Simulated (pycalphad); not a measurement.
CALPHAD calculation (pycalphad, COST 507 light-alloy database (1999)), 1 atm. The database dates from 1999; later assessments differ in places, in temperatures and in the compounds included. Phase fractions are per mole of atoms.

Question: Give the equilibrium state of Al-4.7Cu (at.%) at 427 °C.

Answer: fcc, fraction 0.878, with 0.83 Cu at.%; ALCU_THETA, fraction 0.122, with 32.6 Cu at.%.

Question: Give the equilibrium state of Al-4.7Cu (at.%) at 552 °C.

Answer: fcc, fraction 0.840, with 2.4 Cu at.%; liquid, fraction 0.160, with 16.9 Cu at.%.

Database names, with the compositions (at.%) that they take in these runs: ALCU_THETA: Al 67 Cu 32.
